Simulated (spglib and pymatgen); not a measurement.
Space group Pnma (No. 62); a = 6.8183 Å, b = 3.9656 Å, c = 8.0052 Å, α = 90.00°, β = 90.00°, γ = 90.00°

| atom | site | symmetry | x | y | z |
|---|---|---|---|---|---|
| Tm | 4c | .m. | 0.0399 | 0.2500 | 0.6825 |
| Zn | 4c | .m. | 0.1355 | 0.2500 | 0.0625 |
| Rh | 4c | .m. | 0.2537 | 0.2500 | 0.3745 |

### Question
Expand the sites to the full conventional cell.

### Answer
12 atoms, in fractional coordinates:

```tsv
atom	x	y	z
Tm	0.0399	0.2500	0.6825
Tm	0.4601	0.7500	0.1825
Tm	0.5399	0.2500	0.8175
Tm	0.9601	0.7500	0.3175
Zn	0.1355	0.2500	0.0625
Zn	0.3645	0.7500	0.5625
Zn	0.6355	0.2500	0.4375
Zn	0.8645	0.7500	0.9375
Rh	0.2463	0.7500	0.8745
Rh	0.2537	0.2500	0.3745
Rh	0.7463	0.7500	0.6255
Rh	0.7537	0.2500	0.1255
```

Structure: Materials Project mp-1207955, relaxed with DFT. (spglib and pymatgen; tolerance 0.01 Å.)
